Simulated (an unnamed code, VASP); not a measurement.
# Cross-check of Ti2NO (random alloy of the rock-salt TiN-TiO line, x = 0.5) between VASP and the unnamed code

Aim: how closely do two programs agree when they are given the same cell, functional and k mesh? Of the first pair: The structure shown is the start of the unnamed-code relaxation below; VASP solves that cell, so the two are compared at the walk's first step.

Calculated with the unnamed code; plane waves, with VASP 6.6.1 beside it; PBE.

## 1. The structure

The cell holds 64 atoms: 32 Ti, 16 O and 16 N. Its edges and angles: a = 8.530 Å, b = 8.530 Å, c = 8.530 Å, α = 90.0°, β = 90.0°, γ = 90.0°. It derives from TiN (rock-salt TiN-TiO), repeated 2×2×2. Rock-salt TiN-TiO: 64 atoms, 16 of 32 N sites given to O at random, cell and internal coordinates interpolated linearly between the end members (Vegard's rule); (so at first; earlier steps may have moved the atoms), displaced by a Gaussian of 0.02 A. Lattice constants are starting values near those of PBE.

As a file:

```xyz
64
Lattice="8.5300 0.0000 0.0000 0.0000 8.5300 0.0000 0.0000 0.0000 8.5300" Properties=species:S:1:pos:R:3 pbc="T T T"
Ti    0.0325    8.5178    8.5194
Ti    0.0349    2.1173    2.1389
Ti    2.1260    8.5223    2.1552
Ti    2.1334    2.1442    8.5080
Ti    0.0180    8.5164    4.2625
Ti    8.5162    2.1246    6.3838
Ti    2.1102    0.0047    6.4307
Ti    2.1176    2.1664    4.2660
Ti    0.0024    4.2774    0.0060
Ti    8.5258    6.4093    2.1493
Ti    2.1174    4.2901    2.1427
Ti    2.1551    6.4279    0.0437
Ti    0.0032    4.2825    4.2713
Ti    0.0046    6.4128    6.3931
Ti    2.1364    4.2674    6.3841
Ti    2.1565    6.4012    4.2575
Ti    4.2581    0.0009    8.5176
Ti    4.2731    2.1444    2.1106
Ti    6.3922    0.0007    2.1050
Ti    6.4045    2.1062    8.5292
Ti    4.2645    8.5145    4.2905
Ti    4.2976    2.1392    6.3735
Ti    6.3729    0.0110    6.4134
Ti    6.4135    2.1334    4.2612
Ti    4.2756    4.2677    0.0015
Ti    4.2588    6.3488    2.1533
Ti    6.3948    4.2626    2.1328
Ti    6.4024    6.3915    0.0099
Ti    4.3088    4.2270    4.2520
Ti    4.2659    6.3930    6.4241
Ti    6.3721    4.2713    6.4076
Ti    6.4088    6.4023    4.2706
O     2.1110    0.0173    8.4839
O     2.1138    8.5246    4.2756
O     8.5240    4.2748    2.1310
O     8.5021    6.3686    8.5199
O     2.1285    6.4013    6.4057
O     6.4009    2.1473    2.1134
O     4.2713    0.0169    2.1153
O     4.2327    2.1549    0.0082
O     6.4147    2.1289    6.3854
O     4.2525    0.0104    6.3746
O     6.4099    4.2697    0.0136
O     6.4413    6.4063    2.1305
O     4.2615    6.4172    0.0043
O     6.4155    4.3156    4.2601
O     6.3918    6.4111    6.3911
O     4.2636    6.4207    4.2724
N     2.1276    2.1618    2.0913
N     8.5080    8.5266    2.1149
N     0.0229    2.1505    0.0101
N     2.1156    2.1191    6.3972
N     0.0148    8.5262    6.3798
N     8.5173    2.1363    4.3070
N     2.1254    4.2421    8.5230
N     2.1511    6.4032    2.1502
N     2.0921    4.2589    4.2815
N     0.0076    4.2675    6.4201
N     8.5172    6.4059    4.2665
N     6.4115    8.5210    0.0245
N     6.4368    8.4928    4.2897
N     4.2630    2.1499    4.2800
N     4.2426    4.2547    2.1125
N     4.2908    4.2628    6.3851
```

## 2. The unnamed code: relaxation, PBE

The unnamed code runs on its default PAW (the set named soft_2) files.

The two programs are compared at the cell with which this relaxation starts, whose forces are those of its first step.

File input.yaml:

```yaml
crystal:
  lattice:
    - [8.53, 0.0, 0.0]
    - [0.0, 8.53, 0.0]
    - [0.0, 0.0, 8.53]
  atoms:
    - { symbol: Ti, position: [0.00381, 0.99857, 0.99876] }
    - { symbol: O, position: [0.24748, 0.00203, 0.9946] }
    - { symbol: Ti, position: [0.00409, 0.24822, 0.25075] }
    - { symbol: "N", position: [0.24942, 0.25343, 0.24517] }
    - { symbol: Ti, position: [0.24924, 0.9991, 0.25266] }
    - { symbol: "N", position: [0.99742, 0.9996, 0.24794] }
    - { symbol: Ti, position: [0.2501, 0.25137, 0.99742] }
    - { symbol: "N", position: [0.00268, 0.25211, 0.00118] }
    - { symbol: Ti, position: [0.00211, 0.9984, 0.49971] }
    - { symbol: O, position: [0.24781, 0.99937, 0.50124] }
    - { symbol: Ti, position: [0.99838, 0.24907, 0.74839] }
    - { symbol: "N", position: [0.24802, 0.24843, 0.74997] }
    - { symbol: Ti, position: [0.24738, 0.00055, 0.75389] }
    - { symbol: "N", position: [0.00174, 0.99955, 0.74792] }
    - { symbol: Ti, position: [0.24825, 0.25397, 0.50012] }
    - { symbol: "N", position: [0.99851, 0.25045, 0.50492] }
    - { symbol: Ti, position: [0.00028, 0.50145, 0.0007] }
    - { symbol: "N", position: [0.24917, 0.49732, 0.99918] }
    - { symbol: Ti, position: [0.99951, 0.75138, 0.25197] }
    - { symbol: "N", position: [0.25218, 0.75067, 0.25208] }
    - { symbol: Ti, position: [0.24823, 0.50294, 0.2512] }
    - { symbol: O, position: [0.9993, 0.50115, 0.24982] }
    - { symbol: Ti, position: [0.25265, 0.75356, 0.00512] }
    - { symbol: O, position: [0.99673, 0.74661, 0.99882] }
    - { symbol: Ti, position: [0.00038, 0.50205, 0.50074] }
    - { symbol: "N", position: [0.24526, 0.49928, 0.50194] }
    - { symbol: Ti, position: [0.00054, 0.75179, 0.74948] }
    - { symbol: O, position: [0.24953, 0.75044, 0.75096] }
    - { symbol: Ti, position: [0.25046, 0.50028, 0.74843] }
    - { symbol: "N", position: [0.00089, 0.50029, 0.75265] }
    - { symbol: Ti, position: [0.25281, 0.75043, 0.49912] }
    - { symbol: "N", position: [0.9985, 0.75099, 0.50018] }
    - { symbol: Ti, position: [0.49919, 0.0001, 0.99855] }
    - { symbol: "N", position: [0.75164, 0.99895, 0.00287] }
    - { symbol: Ti, position: [0.50095, 0.25139, 0.24743] }
    - { symbol: O, position: [0.7504, 0.25174, 0.24776] }
    - { symbol: Ti, position: [0.74938, 8.0e-05, 0.24678] }
    - { symbol: O, position: [0.50074, 0.00198, 0.24798] }
    - { symbol: Ti, position: [0.75082, 0.24692, 0.99991] }
    - { symbol: O, position: [0.49621, 0.25263, 0.00096] }
    - { symbol: Ti, position: [0.49994, 0.99818, 0.50299] }
    - { symbol: "N", position: [0.75461, 0.99564, 0.5029] }
    - { symbol: Ti, position: [0.50382, 0.25079, 0.74719] }
    - { symbol: O, position: [0.75202, 0.24958, 0.74858] }
    - { symbol: Ti, position: [0.74712, 0.00129, 0.75186] }
    - { symbol: O, position: [0.49854, 0.00122, 0.74732] }
    - { symbol: Ti, position: [0.75188, 0.25011, 0.49956] }
    - { symbol: "N", position: [0.49976, 0.25204, 0.50176] }
    - { symbol: Ti, position: [0.50124, 0.50032, 0.00018] }
    - { symbol: O, position: [0.75145, 0.50055, 0.0016] }
    - { symbol: Ti, position: [0.49927, 0.74429, 0.25244] }
    - { symbol: O, position: [0.75513, 0.75103, 0.24977] }
    - { symbol: Ti, position: [0.74968, 0.49972, 0.25004] }
    - { symbol: "N", position: [0.49737, 0.49879, 0.24766] }
    - { symbol: Ti, position: [0.75058, 0.7493, 0.00116] }
    - { symbol: O, position: [0.49959, 0.75231, 0.0005] }
    - { symbol: Ti, position: [0.50514, 0.49555, 0.49848] }
    - { symbol: O, position: [0.75211, 0.50593, 0.49942] }
    - { symbol: Ti, position: [0.5001, 0.74947, 0.75312] }
    - { symbol: O, position: [0.74933, 0.75159, 0.74925] }
    - { symbol: Ti, position: [0.74702, 0.50074, 0.75118] }
    - { symbol: "N", position: [0.50303, 0.49974, 0.74855] }
    - { symbol: Ti, position: [0.75132, 0.75056, 0.50066] }
    - { symbol: O, position: [0.49983, 0.75272, 0.50087] }
kpoints:
  mp_grid: { grid: [2, 2, 2] }
hamiltonian:
  xc: pbe
scf:
  occupations: { method: fermi_dirac, width: 0.1 }
output:
  forces: true
relax:
  f_tol: 0.04
  max_steps: 150
  cell: {}
```

Started as:

```sh
$ dft run input.yaml --threads 4 --pin off --max-ram 8192MiB --backend cpu --events-out ev --progress --plain --runs-dir out
```

Numbers of over 12 decimals in the logs are rounded to 6 here.

Log:

```text
Engine: dft, x86_64-unknown-linux-gnu
Pseudopotentials: kind: paw
Pseudopotential: Ti, paw, valence charge 12, recommended cutoff 420 eV (normal), Ti.paw
Pseudopotential: O, paw, valence charge 6, recommended cutoff 420 eV (normal), O.paw
Pseudopotential: N, paw, valence charge 5, recommended cutoff 420 eV (normal), N.paw
Functional definition: PBE
  parameter kappa = 0.804
  parameter beta = 0.066725
  exchange = pbe_x(kappa = kappa, mu = beta*pi^2/3)
  correlation = pbe_c(beta = beta)
Crystal: 64 atoms, lattice volume = 620.650 Å³
Basis set: ecut = 420 eV, 12149 PW (Γ), exchange–correlation on 120×120×120 points (8 copies of the dense FFT grid, shifted against one another)
Bands: 344, of which v1, the nominal top of the filled ones, is band 280 counted from 1 (279 counted from 0)
Symmetry: 1 space group operations
Space group: P1 (ITA 1), of the structure as read, at distance tolerance 8.5e-5 Å
k-points: 8
Non-local potential: Ti, projectors of the file, l = 0: 3, l = 1: 2, l = 2: 3, l = 3: 1
Non-local potential: O, projectors of the file, l = 0: 2, l = 1: 2, l = 2: 1
Non-local potential: N, projectors of the file, l = 0: 2, l = 1: 2, l = 2: 1
PAW form: soft (Blöchl's): semilocal exchange-correlation on the pseudo side does not see the compensation charge
PAW one-centre angular grid: Ti, 590 points (default); XC on 64 Gauss nodes
PAW one-centre angular grid: O, 110 points (default); XC on 64 Gauss nodes
PAW one-centre angular grid: N, 110 points (default); XC on 64 Gauss nodes
Initial density: superposition of atomic densities (neutral atoms: chi_scale 0, normalization atom), corrected by the library's trained network
Initial wavefunctions: pseudopotential atomic-orbital guess
Functional: x = pbe(κ = 0.804, μ = 0.219515), c = pbe(β = 0.066725)
SCF iter   1: F=—  HF=-95302.885061 eV  |F-HF|=—  |Δ(HF+E_count)|=         —  Δρ=5.88e-3  dr2=7.19e-1  ethr=1.77e-3  ⟨swp⟩=4.0  Hψ=9915  notcnv=0
preconditioner: auto → Kerker (q_TF=auto, 2.682 Å⁻¹)  [metal: Δε(μ)=0.040 eV  Ē_g=9.209 eV  σ=0.100 eV  W_gap=0.10  n_scr=202 (ndim 8)  ℏωp=26.0 eV  f_vac=0.000  D(μ)=32.08/eV (n_scr^D=304)]
SCF iter   2: F=—  HF=-95302.846685 eV  |F-HF|=—  |Δ(HF+E_count)|=   3.84e-2  Δρ=2.80e-3  dr2=2.51e-1  ethr=1.28e-4  ⟨swp⟩=1.1  Hψ=3175  notcnv=0
SCF iter   3: F=—  HF=-95302.830690 eV  |F-HF|=—  |Δ(HF+E_count)|=   1.60e-2  Δρ=7.77e-4  dr2=2.44e-2  ethr=4.49e-5  ⟨swp⟩=1.5  Hψ=2762  notcnv=0
SCF iter   4: F=—  HF=-95302.827673 eV  |F-HF|=—  |Δ(HF+E_count)|=   3.02e-3  Δρ=3.45e-4  dr2=1.51e-3  ethr=4.36e-6  ⟨swp⟩=2.0  Hψ=3102  notcnv=0
SCF iter   5: F=—  HF=-95302.827396 eV  |F-HF|=—  |Δ(HF+E_count)|=   2.77e-4  Δρ=1.02e-4  dr2=9.77e-5  ethr=2.70e-7  ⟨swp⟩=2.0  Hψ=3811  notcnv=0
SCF iter   6: F=—  HF=-95302.820558 eV  |F-HF|=—  |Δ(HF+E_count)|=   6.84e-3  Δρ=5.44e-5  dr2=1.62e-5  ethr=1.74e-8  ⟨swp⟩=2.4  Hψ=5275  notcnv=0
SCF iter   7: F=—  HF=-95302.820558 eV  |F-HF|=—  |Δ(HF+E_count)|=   1.78e-7  Δρ=1.42e-5  dr2=1.34e-6  ethr=2.89e-9  ⟨swp⟩=2.0  Hψ=3848  notcnv=0
SCF iter   8: F=—  HF=-95302.820558 eV  |F-HF|=—  |Δ(HF+E_count)|=   5.50e-8  Δρ=3.87e-6  dr2=1.41e-7  ethr=2.39e-10  ⟨swp⟩=2.0  Hψ=4095  notcnv=0
SCF iter   9: F=-95302.820558 eV  HF=-95302.820558 eV  |F-HF|=2.12e-8  |Δ(HF+E_count)|=   1.94e-8  Δρ=1.51e-6  dr2=2.75e-8  ethr=1.79e-11  ⟨swp⟩=3.9  Hψ=7334  notcnv=0
SCF 1 converged in 9 iterations: F = -95302.820558 eV  dr2 = 2.75e-8
  greatest PAW one-centre occupation: 0.999 electrons in one spin orbital (limit 2), on the Ti atom at site 10 (counted from 0), in its partial waves of l = 0
relax step   1: F+E_penalty+E_count = -95302.82055804 eV  Δ(F+E_penalty+E_count) = +0.000e0 eV  max|allowed force component| = 1.351e0 eV/Å  Δτ_max = 0.0000 Å  P = -0.138 GPa  Ω = 620.650 Å³  (9 SCF iters, dr2 threshold 1.00e-7 eV, accepted)
Crystal: 64 atoms, lattice volume = 619.827 Å³
Basis set: ecut = 420 eV, 12089 PW (Γ), exchange–correlation on 120×120×120 points (8 copies of the dense FFT grid, shifted against one another)
Initial density: handed on by an earlier stage of this run
Initial wavefunctions: those handed on with the density
iter 1 solved again at ethr=1.23e-3 eV; its pass at ethr=3.10e-3 eV (dr2=6.87e0 eV) is discarded
SCF iter   1: F=—  HF=-95304.857681 eV  |F-HF|=—  |Δ(HF+E_count)|=         —  Δρ=1.77e-2  dr2=7.09e0  ethr=1.23e-3  ⟨swp⟩=1.1  Hψ=11867  notcnv=0
preconditioner: auto → Kerker (q_TF=auto, 2.683 Å⁻¹)  [metal: Δε(μ)=0.009 eV  Ē_g=9.239 eV  σ=0.100 eV  W_gap=0.02  n_scr=202 (ndim 8)  ℏωp=26.0 eV  f_vac=0.000  D(μ)=30.99/eV (n_scr^D=256)]
SCF iter   2: F=—  HF=-95304.542080 eV  |F-HF|=—  |Δ(HF+E_count)|=   3.16e-1  Δρ=8.57e-3  dr2=2.30e0  ethr=1.23e-3  ⟨swp⟩=3.6  Hψ=3070  notcnv=0
SCF iter   3: F=—  HF=-95304.365657 eV  |F-HF|=—  |Δ(HF+E_count)|=   1.76e-1  Δρ=2.29e-3  dr2=1.47e-1  ethr=4.11e-4  ⟨swp⟩=2.9  Hψ=3536  notcnv=0
[...]
atom  11  Ti    -0.00220448    -0.00080907     0.00090380
  atom  12  N      0.00295341     0.00219919    -0.00246088
  atom  13  Ti    -0.00058904    -0.00320614     0.00220535
  atom  14  N      0.00046369    -0.00141404    -0.00177345
  atom  15  Ti     0.00044137    -0.00004417    -0.00034328
  atom  16  N      0.00080120    -0.00157182     0.00070320
  atom  17  Ti    -0.00046476    -0.00406760     0.00020632
  atom  18  N     -0.00116359     0.00318093     0.00247308
  atom  19  Ti    -0.00247835    -0.00295312     0.00081885
  atom  20  N      0.00185435    -0.00152104     0.00035997
  atom  21  Ti    -0.00163202     0.00057448    -0.00093384
  atom  22  O      0.00198088     0.00132096     0.00120213
  atom  23  Ti    -0.00008685    -0.00248055    -0.00649958
  atom  24  O      0.00466843     0.00035732    -0.00094174
  atom  25  Ti    -0.00018041     0.00228017    -0.00202081
  atom  26  N      0.00074490    -0.00017385    -0.00122070
  atom  27  Ti    -0.00054058     0.00238705    -0.00156932
  atom  28  O     -0.00071304     0.00313060    -0.00026967
  atom  29  Ti     0.00138220    -0.00165677     0.00017190
  atom  30  N     -0.00027642     0.00107904    -0.00066611
  atom  31  Ti    -0.00260043    -0.00387407     0.00343797
  atom  32  N     -0.00042963     0.00085632     0.00022360
  atom  33  Ti     0.00089047    -0.00126747    -0.00127315
  atom  34  N     -0.00123690     0.00350136    -0.00028086
[...]
atom  57  Ti    -0.00095343    -0.00248633    -0.00035746
  atom  58  O     -0.00026234     0.00250337     0.00147545
  atom  59  Ti     0.00288466    -0.00190784     0.00126677
  atom  60  O     -0.00282954    -0.00203056    -0.00033892
  atom  61  Ti    -0.00114681    -0.00337007    -0.00152919
  atom  62  N      0.00185089     0.00353803    -0.00355808
  atom  63  Ti     0.00018941    -0.00046309    -0.00114799
  atom  64  O      0.00207917     0.00248102     0.00455426
  max |Σ_I F_I| component: 3.19e-5 eV/Å
--- Stress (GPa, compression-positive) ---
        0.005905       0.006160      -0.000280
        0.006160       0.003640      -0.001100
       -0.000280      -0.001100       0.002982
  P = ⅓ Tr σ = 0.0042 GPa (0.042 kbar)
--- Relaxed structure (10 steps of the walk, 10 accepted, 2 SCFs on fresh bases) ---
  F+E_penalty+E_count = -95305.74730454 eV   max|allowed force component| = 6.499e-3 eV/Å   (the final SCF, on the basis selected at the relaxed cell)
  cell:  # Å, volume = 624.9041 Å³
    - [8.547379, -0.00997132, -0.018253]
    - [-0.00997132, 8.521644, -0.021340]
    - [-0.018253, -0.021340, 8.579507]
  atoms:
    - { symbol: Ti, position: [-0.00851864, 1.010312, 0.997711] }
    - { symbol: O, position: [0.255198, -0.00299195, 1.000830] }
    - { symbol: Ti, position: [0.010856, 0.240746, 0.251831] }
    - { symbol: N, position: [0.251312, 0.248921, 0.249644] }
    - { symbol: Ti, position: [0.241421, 0.999658, 0.253073] }
    - { symbol: N, position: [1.000816, 0.998830, 0.248172] }
    - { symbol: Ti, position: [0.239143, 0.259449, 1.001294] }
    - { symbol: N, position: [-0.000963493, 0.252618, 0.00150491] }
    - { symbol: Ti, position: [-0.00921308, 1.001719, 0.499715] }
    - { symbol: O, position: [0.254011, 0.997044, 0.504355] }
    - { symbol: Ti, position: [1.010007, 0.249116, 0.749452] }
    - { symbol: N, position: [0.252467, 0.249225, 0.751101] }
    - { symbol: Ti, position: [0.238260, 0.00958431, 0.753736] }
    - { symbol: N, position: [0.000402814, 0.999448, 0.750120] }
    - { symbol: Ti, position: [0.247404, 0.258977, 0.498916] }
    - { symbol: N, position: [0.998624, 0.251440, 0.499297] }
    - { symbol: Ti, position: [0.00868096, 0.493331, -0.013149] }
    - { symbol: N, position: [0.249456, 0.498940, 1.001952] }
    - { symbol: Ti, position: [1.008197, 0.758537, 0.261084] }
    - { symbol: N, position: [0.252592, 0.749799, 0.251319] }
    - { symbol: Ti, position: [0.260268, 0.499919, 0.250896] }
    - { symbol: O, position: [0.992807, 0.501436, 0.248293] }
    - { symbol: Ti, position: [0.244870, 0.738428, 0.011266] }
    - { symbol: O, position: [0.994639, 0.748201, 1.001827] }
    - { symbol: Ti, position: [0.00801745, 0.499818, 0.513475] }
    - { symbol: N, position: [0.249523, 0.501300, 0.501545] }
    - { symbol: Ti, position: [0.00401337, 0.750414, 0.741862] }
    - { symbol: O, position: [0.256965, 0.754796, 0.752614] }
    - { symbol: Ti, position: [0.251195, 0.491616, 0.752966] }
    - { symbol: N, position: [-0.000915972, 0.500530, 0.750381] }
    - { symbol: Ti, position: [0.240342, 0.741110, 0.489499] }
    - { symbol: N, position: [0.997650, 0.749471, 0.499917] }
    - { symbol: Ti, position: [0.516369, -0.00295974, 0.987676] }
    - { symbol: N, position: [0.753363, 0.997407, 0.00330429] }
    - { symbol: Ti, position: [0.490609, 0.255816, 0.264338] }
    - { symbol: O, position: [0.748055, 0.254171, 0.245028] }
    - { symbol: Ti, position: [0.758546, -0.000180752, 0.254438] }
    - { symbol: O, position: [0.499846, 0.000998836, 0.238896] }
    - { symbol: Ti, position: [0.760189, 0.238766, 0.995295] }
    - { symbol: O, position: [0.503738, 0.248840, -0.000134244] }
    - { symbol: Ti, position: [0.512992, 1.007486, 0.489269] }
    - { symbol: N, position: [0.750621, 0.998502, 0.503883] }
    - { symbol: Ti, position: [0.492149, 0.260979, 0.740328] }
    - { symbol: O, position: [0.747399, 0.251482, 0.748612] }
    - { symbol: Ti, position: [0.761520, -0.000271479, 0.755307] }
    - { symbol: O, position: [0.497580, -7.337344966937775e-5, 0.741599] }
    - { symbol: Ti, position: [0.750587, 0.241086, 0.494599] }
    - { symbol: N, position: [0.499511, 0.250350, 0.502496] }
    - { symbol: Ti, position: [0.492377, 0.505668, -0.00420057] }
    - { symbol: O, position: [0.752502, 0.497885, 0.010269] }
    - { symbol: Ti, position: [0.500123, 0.740808, 0.265914] }
    - { symbol: O, position: [0.753796, 0.751625, 0.229823] }
    - { symbol: Ti, position: [0.735176, 0.508369, 0.261403] }
    - { symbol: N, position: [0.498220, 0.497785, 0.247155] }
    - { symbol: Ti, position: [0.739439, 0.757174, -0.019980] }
    - { symbol: O, position: [0.493137, 0.754007, 0.016671] }
    - { symbol: Ti, position: [0.492573, 0.494016, 0.497722] }
    - { symbol: O, position: [0.751221, 0.499983, 0.508167] }
    - { symbol: Ti, position: [0.509964, 0.739917, 0.767815] }
    - { symbol: O, position: [0.753368, 0.752424, 0.730066] }
    - { symbol: Ti, position: [0.747347, 0.506307, 0.760307] }
    - { symbol: N, position: [0.500333, 0.500380, 0.747953] }
    - { symbol: Ti, position: [0.752906, 0.756056, 0.480456] }
    - { symbol: O, position: [0.496989, 0.753557, 0.515338] }
```

Elapsed: 5.1 min, on 4 threads of Intel Xeon Platinum 8488C (Sapphire Rapids), shared host; peak memory 5 GiB.

The column dr2 measures how far the density is from self-consistency, as an energy; F and HF (Harris–Foulkes) agree once it is small.

(Part 1 of 2 ends here.)

[Lines on the potential files, build, host, timing and source positions are cut from VASP's logs without a mark.]

[Logs are printed without paths, hosts, clocks, repeated set-up lines and the standing remarks that a program may print on its own settings, such as how far it seeks lower states.]

[Hosts, paths, dates, database ids (printed as entryN), source tags and the programs' standing remarks are cut or masked in the printed files.]

[VASP runs that did not converge can be left out without a line of their own.]
